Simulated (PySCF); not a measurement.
Gas-phase reaction: Br₂ + H₂O₂ → 2 HBr + O₂

Computed with PySCF and rigid-rotor harmonic-oscillator thermochemistry at 1 bar. The comparison is the NASA 1993 polynomial table, which mixes measured and estimated data. † marks an energy on the PBE0/def2-TZVP geometry and frequencies; other levels use their own. MP2 freezes the core. 6-31G* has spherical d functions here. Open shells (unrestricted): O₂ (multiplicity 3); the rest are closed-shell singlets. B3LYP is the form with VWN-RPA correlation. Br: all electrons, no relativistic terms. For this reaction the table lies outside the span of B3LYP, CCSD(T), M06-2X, MP2, PBE0, r2SCAN, ωB97M-V, ωB97X-V in their largest bases here; which side is off was not settled. MP2 isn't extrapolated to the basis-set limit.

Levels: a) ωB97X-V/def2-TZVP†; b) M06-2X/def2-TZVP†; c) MP2/def2-SVP†; d) HF/def2-TZVP†; e) B3LYP/6-31G*.

Problem. Order the levels by the distance of their ΔH°(298 K) from the table for this reaction, closest first.

Solution. b (-10 kJ), a (-35 kJ), e (-47 kJ), c (-77 kJ), d (-120 kJ)

The table gives 33 kJ. The order holds for this reaction alone, and for the 1993 entries, some of which have been revised since.
